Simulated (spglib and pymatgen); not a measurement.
```cif
data_Br8Sr4
_chemical_formula_sum 'Sr4 Br8'
_space_group_name_H-M_alt 'Pnma'
_space_group_IT_number 62
_space_group_name_Hall '-P 2ac 2n'
_cell_length_a 11.39591
_cell_length_b 4.73753
_cell_length_c 7.83341
_cell_angle_alpha 90.000
_cell_angle_beta 90.000
_cell_angle_gamma 90.000
loop_
_space_group_symop_operation_xyz
  'x, y, z'
  '-x, -y, -z'
  '-x+1/2, -y, z+1/2'
  'x+1/2, y, -z+1/2'
  'x+1/2, -y+1/2, -z+1/2'
  '-x+1/2, y+1/2, z+1/2'
  '-x, y+1/2, -z'
  'x, -y+1/2, z'
loop_
_atom_site_label
_atom_site_type_symbol
_atom_site_symmetry_multiplicity
_atom_site_Wyckoff_symbol
_atom_site_fract_x
_atom_site_fract_y
_atom_site_fract_z
_atom_site_occupancy
Sr1 Sr 4 c 0.33164 0.25000 0.36863 1
Br1 Br 4 c 0.10882 0.25000 0.12209 1
Br2 Br 4 c 0.12597 0.25000 0.62510 1
```

Question: How many optical modes are there at Γ, of which symmetry, and which show in IR and Raman spectra?

Answer: Point group mmm, 12 atoms in the primitive cell, 36 modes. Γ = 6Ag + 3B1g + 6B2g + 3B3g + 3Au + 6B1u + 3B2u + 6B3u. Acoustic: B1u + B2u + B3u. IR active: 5B1u + 2B2u + 5B3u. Raman active: 6Ag + 3B1g + 6B2g + 3B3g. Silent: 3Au. (Labels as in phonopy's character tables, standard setting.)

Coordinates from mp-567744 of the Materials Project (computed, not measured). Worked out with spglib and pymatgen to 0.01 Å.
